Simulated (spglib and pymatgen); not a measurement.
The cell below is in an arbitrary setting: basis, origin, orientation and order of atoms are not standard.

```yaml
crystal:
  lattice:
    - [3.25548, -7.52160, 0.00000]
    - [6.51097, 0.00000, 0.00000]
    - [-2.51373, 15.04320, 5.25068]
  atoms:
    - { symbol: Ca, position: [0.07389, 0.67955, 0.17722] }
    - { symbol: Ca, position: [0.40373, 0.51463, 0.67722] }
    - { symbol: H, position: [0.58195, 0.18969, 0.18476] }
    - { symbol: H, position: [0.08399, 0.91384, 0.84532] }
    - { symbol: H, position: [0.92583, 0.51775, 0.68476] }
    - { symbol: H, position: [0.55179, 0.67643, 0.16968] }
    - { symbol: H, position: [0.39363, 0.28034, 0.00912] }
    - { symbol: H, position: [0.41159, 0.77136, 0.50912] }
    - { symbol: H, position: [0.06603, 0.42282, 0.34532] }
    - { symbol: H, position: [0.89567, 0.00449, 0.66968] }
    - { symbol: O, position: [0.31231, 0.26405, 0.35117] }
    - { symbol: O, position: [0.16531, 0.93013, 0.50327] }
    - { symbol: O, position: [0.96321, 0.32053, 0.52116] }
    - { symbol: O, position: [0.61651, 0.20453, 0.00327] }
    - { symbol: O, position: [0.53551, 0.67358, 0.50701] }
    - { symbol: O, position: [0.94211, 0.52060, 0.34743] }
    - { symbol: O, position: [0.86111, 0.98965, 0.85117] }
    - { symbol: O, position: [0.51441, 0.87365, 0.33328] }
    - { symbol: O, position: [0.89017, 0.35705, 0.02116] }
    - { symbol: O, position: [0.26127, 0.31070, 0.00701] }
    - { symbol: O, position: [0.21635, 0.88348, 0.84743] }
    - { symbol: O, position: [0.58745, 0.83713, 0.83328] }
    - { symbol: P, position: [0.08123, 0.17588, 0.17722] }
    - { symbol: P, position: [0.39639, 0.01830, 0.67722] }
```

Reduce this cell to its standard setting and name the space group.

Monoclinic, point group 2/m, Pearson symbol mS48; the primitive cell holds 24 atoms. Sites, in one of the equivalent choices of origin:

Space group C2/c (No. 15); a = 6.5110 Å, b = 15.0432 Å, c = 5.8214 Å, α = γ = 90.00°, β = 115.58°

```tsv
atom	site	symmetry	x	y	z
Ca	4e	2	0.0000	0.1675	0.2500
H	8f	1	0.2607	0.0045	0.5819
H	8f	1	0.2358	0.4140	0.2425
P	4e	2	0.0000	0.6712	0.2500
O	8f	1	0.2963	0.1128	0.0760
O	8f	1	0.0856	0.7317	0.0939
O	8f	1	0.2248	0.0686	0.5798
```

The structure is the DFT-relaxed one (GGA, GGA+U or r2SCAN) of Materials Project entry mp-632758. (spglib and pymatgen; tolerance 0.01 Å.)
